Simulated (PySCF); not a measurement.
Gas-phase reaction: 3 SnH2Cl2 + C2H3 (vinyl) + C2H5 = Sn(CH3)4 + 2 SnHCl3

Energies from PySCF (xtb for GFN2), thermal terms from the rigid-rotor harmonic-oscillator model, ideal gas at 1 bar. S°(298 K) at PBE0/def2-TZVP differs from the NASA 1993 table for C2H5 (+9 J/mol/K); whether the harmonic model or the table's entry is off was not settled. † marks an energy on the PBE0/def2-TZVP geometry and frequencies; other levels use their own. Open shells (unrestricted): C2H3 (vinyl) (multiplicity 2), C2H5 (multiplicity 2); the rest are closed-shell singlets. GFN2 has no spin-polarisation term. B3LYP is the form with VWN-RPA correlation. Sn: scalar-relativistic def2 core potential, no spin-orbit coupling. SnH2Cl2, SnHCl3: computed as isolated molecules; such fragments, hydroxides, amides, oligomers or adducts are transient or little studied in the gas. The harmonic model lacks anharmonicity and excited electronic states, which grow with temperature; levels with a mode under 35 cm⁻¹ are left out. Internal rotation in C2H5, Sn(CH3)4 is treated as a harmonic vibration of one conformer, which makes the entropy rough. Soft modes under 120 cm⁻¹ make the harmonic entropy rough for SnH2Cl2, SnHCl3.

ΔH° and ΔS° at 298 K: B3LYP/def2-TZVP† -510 kJ, -332 J/K; BLYP/def2-TZVP† -492 kJ, -332 J/K; GFN2-xTB -472 kJ, -321 J/K; M06-2X/def2-TZVP† -585 kJ, -332 J/K.

### Question
With the heat capacities included, give log10 K (1 bar) at 800, 1200, 1400, 1600, 2000 K from B3LYP/def2-TZVP†, BLYP/def2-TZVP†, GFN2-xTB, M06-2X/def2-TZVP†.

### Answer
```json
[
 {"T (K)": "800", "B3LYP/def2-TZVP†": "16.2", "BLYP/def2-TZVP†": "15.1", "GFN2-xTB": "14.2", "M06-2X/def2-TZVP†": "21.1"},
 {"T (K)": "1200", "B3LYP/def2-TZVP†": "5.4", "BLYP/def2-TZVP†": "4.6", "GFN2-xTB": "4.0", "M06-2X/def2-TZVP†": "8.6"},
 {"T (K)": "1400", "B3LYP/def2-TZVP†": "2.3", "BLYP/def2-TZVP†": "1.6", "GFN2-xTB": "1.2", "M06-2X/def2-TZVP†": "5.1"},
 {"T (K)": "1600", "B3LYP/def2-TZVP†": "0.0", "BLYP/def2-TZVP†": "-0.6", "GFN2-xTB": "-1.0", "M06-2X/def2-TZVP†": "2.5"},
 {"T (K)": "2000", "B3LYP/def2-TZVP†": "-3.1", "BLYP/def2-TZVP†": "-3.6", "GFN2-xTB": "-3.9", "M06-2X/def2-TZVP†": "-1.2"}
]
```
